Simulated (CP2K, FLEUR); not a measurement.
A FLEUR input for a self-consistent single point of CaZn (P1, 2 atoms in the cell) (DFT, PBEsol, all-electron FLAPW (FLEUR), scalar-relativistic valence):

Input of the input generator:

```
CaZn crystal
&input film=f /
0.4034096740 0.2329086339 0.8848808977
-0.4034096740 0.2329086339 0.8848808977
0.0000000000 -0.4658174178 0.8848808582
9.1766625934
1.0 1.0 1.0

2
20 -0.0035710000 -0.0025350000 -0.0057740000
30 0.5035710000 0.5025350000 0.5057740000

&comp jspins=1 /
&exco xctyp='PBEs' /
&kpt div1=7 div2=7 div3=7 /
&end /
```

```xml
<?xml version="1.0" encoding="UTF-8" standalone="no"?>
<fleurInput fleurInputVersion="0.39">
   <comment>
      CaZn crystal                                                                                        
   </comment>
   <calculationSetup>
      <cutoffs Kmax="3.8" Gmax="11.4" GmaxXC="11.4" numbands="0"/>
      <scfLoop itmax="80" minDistance="0.00001" maxIterBroyd="15" imix="Anderson" alpha="0.05" precondParam="0.0" spinf="2.0"/>
      <coreElectrons ctail="T" frcor="F" kcrel="0" coretail_lmax="0"/>
      <xcFunctional name="PBEs" relativisticCorrections="F"/>
      <magnetism jspins="1"/>
      <soc l_soc="F" theta="0.0" phi="0.0" spav="F"/>
      <expertModes spex="0" secvar="F"/>
      <geometryOptimization l_f="T" forcealpha="1.0" forcemix="BFGS" epsdisp="0.00001" epsforce="0.00001"/>
      <ldaU l_linMix="F" mixParam="0.05" spinf="1.0"/>
   </calculationSetup>
   <cell>
      <bzIntegration valenceElectrons="22.0" mode="gauss" fermiSmearingEnergy="0.00734986">
         <kPointListSelection listName="default-1"/>
         <!-- k-points included here -->
         <xi:include xmlns:xi="http://www.w3.org/2001/XInclude" href="kpts.xml"> </xi:include>
      </bzIntegration>
      <!-- symmetry operations included here -->
      <xi:include xmlns:xi="http://www.w3.org/2001/XInclude" href="sym.xml"> </xi:include>
      <bulkLattice scale="1.0">
         <bravaisMatrix>
            <row-1>    3.7019544652114882     2.1373239483900250     8.1202534335378012</row-1>
            <row-2>   -3.7019544652114882     2.1373239483900250     8.1202534335378012</row-2>
            <row-3>    0.0000000000000000    -4.2746492732794392     8.1202530710596292</row-3>
         </bravaisMatrix>
      </bulkLattice>
   </cell>
   <atomSpecies>
      <species name="Calcium (Ca)" element="Ca" atomicNumber="20">
         <mtSphere radius="2.68" gridPoints="925" logIncrement="0.013"/>
         <atomicCutoffs lmax="10" lnonsphr="8"/>
         <electronConfig flipSpins="F">
            <coreConfig>(1s1/2) (2s1/2) (2p1/2) (2p3/2)</coreConfig>
            <valenceConfig>(3s1/2) (3p1/2) (3p3/2) (4s1/2)</valenceConfig>
         </electronConfig>
         <energyParameters s="4" p="4" d="3" f="4"/>
         <lo type="SCLO" l="0" n="3" eDeriv="0"/>
         <lo type="SCLO" l="1" n="3" eDeriv="0"/>
      </species>
      <species name="Zinc (Zn)" element="Zn" atomicNumber="30">
         <mtSphere radius="2.68" gridPoints="925" logIncrement="0.014"/>
         <atomicCutoffs lmax="10" lnonsphr="8"/>
         <electronConfig flipSpins="F">
            <coreConfig>(1s1/2) (2s1/2) (2p1/2) (2p3/2) (3s1/2) (3p1/2) (3p3/2)</coreConfig>
            <valenceConfig>(4s1/2) (3d3/2) (3d5/2)</valenceConfig>
         </electronConfig>
         <energyParameters s="4" p="4" d="3" f="4"/>
         <lo type="HELO" l="2" n="4" eDeriv="0"/>
      </species>
   </atomSpecies>
   <atomGroups>
      <atomGroup species="Calcium (Ca)">
         <relPos label="                   1">-.0035710000 -.0025350000 -.0057740000</relPos>
         <force calculate="T" relaxXYZ="TTT"/>
      </atomGroup>
      <atomGroup species="Zinc (Zn)">
         <relPos label="                   2">-.4964290000 -.4974650000 -.4942260000</relPos>
         <force calculate="T" relaxXYZ="TTT"/>
      </atomGroup>
   </atomGroups>
   <output dos="F" band="F" slice="F">
      <checks vchk="F" cdinf="F"/>
      <bandDOS minEnergy="-.5*Htr" maxEnergy="0.5*Htr" sigma="0.015" storeEVData="T"/>
      <vacuumDOS vacdos="F" integ="F" star="F" nstars="0" locx1="0.0" locy1="0.0" locx2="0.0" locy2="0.0" nstm="0" tworkf="0.0"/>
      <unfoldingBand unfoldBand="F" supercellX="1" supercellY="1" supercellZ="1"/>
      <plotting iplot="0" polar="F">
         <plot TwoD="T" vec1="  1.0  0.0  0.0" vec2="  0.0  1.0  0.0" vec3="  0.0  0.0  1.0" zero="  0.0  0.0  0.0" file="plot"/>
      </plotting>
      <chargeDensitySlicing numkpt="0" minEigenval="0.0" maxEigenval="0.0" nnne="0" pallst="F"/>
      <specialOutput eonly="F"/>
      <magneticCircularDichroism mcd="F" energyLo="-10.0" energyUp="0.0"/>
   </output>
  <!-- We include the file relax.xml here to enable relaxations (see documentation) -->
  <xi:include xmlns:xi="http://www.w3.org/2001/XInclude" href="relax.xml"> <xi:fallback/> </xi:include>
</fleurInput>
```

Question: Give the CP2K input for the same structure, mesh, smearing and functional.

Answer: One input that does it (others would too):

```
&GLOBAL
  PROJECT run
  RUN_TYPE ENERGY_FORCE
  PRINT_LEVEL MEDIUM
&END GLOBAL
&FORCE_EVAL
  METHOD Quickstep
  STRESS_TENSOR ANALYTICAL
  &DFT
    BASIS_SET_FILE_NAME BASIS_MOLOPT
    POTENTIAL_FILE_NAME GTH_POTENTIALS
    &QS
      METHOD GPW
      EPS_DEFAULT 1E-10
    &END QS
    &MGRID
      CUTOFF 600
      REL_CUTOFF 50
      NGRIDS 5
    &END MGRID
    &SCF
      SCF_GUESS ATOMIC
      EPS_SCF 1E-7
      MAX_SCF 100
      ADDED_MOS 5
      &DIAGONALIZATION
        ALGORITHM STANDARD
      &END DIAGONALIZATION
      &MIXING
        METHOD BROYDEN_MIXING
        ALPHA 0.3
        NBUFFER 12
      &END MIXING
      &SMEAR ON
        METHOD GAUSSIAN
        SIGMA [eV] 0.2
      &END SMEAR
    &END SCF
    &KPOINTS
      SCHEME MONKHORST-PACK 7 7 7
    &END KPOINTS
    &XC
      &XC_FUNCTIONAL
        &PBE
          PARAMETRIZATION PBESOL
        &END PBE
      &END XC_FUNCTIONAL
    &END XC
    &PRINT
      &MO
        EIGENVALUES T
        OCCUPATION_NUMBERS T
        NDIGITS 8
        FILENAME mo
        &EACH
          QS_SCF 0
        &END EACH
        ADD_LAST NUMERIC
      &END MO
      &MULLIKEN ON
      &END MULLIKEN
    &END PRINT
  &END DFT
  &SUBSYS
    &CELL
      ABC 4.85608100 4.85608099 4.85608070
      ALPHA_BETA_GAMMA 47.58300933 47.58301048 47.58301352
      PERIODIC XYZ
    &END CELL
    &COORD
      SCALED
      Ca      -0.00357100    -0.00253500    -0.00577400
      Zn       0.50357100     0.50253500     0.50577400
    &END COORD
    &KIND Ca
      BASIS_SET DZVP-MOLOPT-SR-GTH-q10
      POTENTIAL GTH-PBE-q10
    &END KIND
    &KIND Zn
      BASIS_SET DZVP-MOLOPT-SR-GTH-q12
      POTENTIAL GTH-PBE-q12
    &END KIND
  &END SUBSYS
  &PRINT
    &FORCES ON
    &END FORCES
    &STRESS_TENSOR ON
    &END STRESS_TENSOR
  &END PRINT
&END FORCE_EVAL
```

Basis, cutoffs, solver keys and any potentials are the target program's own. This input uses DFT PBEsol, GPW, DZVP-MOLOPT-SR-GTH basis, GTH-PBE potentials (GTH_POTENTIALS).

The starting cell comes from a database of computed structures (which also holds hypothetical and non-ambient phases and stackings), without a prior relaxation at this level. Its atoms were displaced at random from the sites of space group no. 166.
